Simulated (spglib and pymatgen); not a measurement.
Space group Pm-3m (No. 221); a = 4.2088 Å, b = 4.2088 Å, c = 4.2088 Å, α = 90.00°, β = 90.00°, γ = 90.00°

| atom | site | symmetry | x | y | z |
|---|---|---|---|---|---|
| Sm | 1a | m-3m | 0.0000 | 0.0000 | 0.0000 |
| B | 1b | m-3m | 0.5000 | 0.5000 | 0.5000 |
| Rh | 3c | 4/mm.m | 0.0000 | 0.5000 | 0.5000 |

### Question
List all atoms of the conventional cell.

### Answer
5 atoms, in fractional coordinates:

```
atom       x       y       z
----  ------  ------  ------
Sm    0.0000  0.0000  0.0000
B     0.5000  0.5000  0.5000
Rh    0.0000  0.5000  0.5000
Rh    0.5000  0.0000  0.5000
Rh    0.5000  0.5000  0.0000
```

Structure: Materials Project mp-4982, relaxed with DFT. Worked out with spglib and pymatgen to 0.01 Å.
